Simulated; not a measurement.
# Direct or indirect: RbSiI3 (R3m)

Space group R3m:H (No. 160). a = 8.273 Å, b = 8.273 Å, c = 11.434 Å, α = 90.00°, β = 90.00°, γ = 120.00°
| atom | site | symmetry | x | y | z |
| --- | --- | --- | --- | --- | --- |
| I | 9b | .m | 0.6573 | 0.8287 | 0.3224 |
| Rb | 3a | 3m | 0.3333 | 0.6667 | 0.7211 |
| Si | 3a | 3m | 0.3333 | 0.6667 | 0.2072 |

Method: PBE, independent particles, without spin-orbit coupling, line width 0.1 eV (Gaussian). The band structure gives a fundamental gap of 0.74 eV. The spectrum of vertical transitions near the edge:

```csv
E (eV),"Im ε, E ∥ xy","Im ε, E ∥ z"
0.24,0.00,0.00
0.36,0.00,0.00
0.48,0.00,0.00
0.60,0.00,0.02
0.72,0.01,0.45
0.84,0.07,1.32
0.96,0.16,1.71
1.08,0.32,1.87
1.20,0.73,2.02
1.32,1.26,2.23
1.44,1.68,2.52
1.56,2.08,2.94
1.68,2.58,3.65
1.80,3.28,4.86
1.92,3.92,5.35
2.04,4.54,4.93
2.16,5.36,4.53
2.28,5.65,4.25
2.40,5.62,4.06
```

Is the gap direct or indirect, and about where do vertical transitions set in?

Direct: the band path has its least direct gap at the fundamental one, 0.74 eV, and the curves rise from there. Lines are broadened by 0.1 eV, which spreads the edge. Along the first axis the transitions at the gap are weak, so the curve there climbs slowly.

Note: cells built here by substitution need not match a known phase.

What the underlying runs cost (PBE, RbSiI3, 5 atoms, k-mesh 4×4×4, cutoff 420 eV), all on 4 threads of Arm Neoverse V1, shared host:

| run | dense mesh | wall time |
| --- | --- | --- |
| cell relaxation | – | 32 s |
| SCF and bands | – | 10 s |
| SCF and optical response | 6×6×6 | 3.1 min |

[Logs are printed without paths, hosts, clocks, repeated set-up lines and the standing remarks that a program may print on its own settings, such as how far it seeks lower states.]
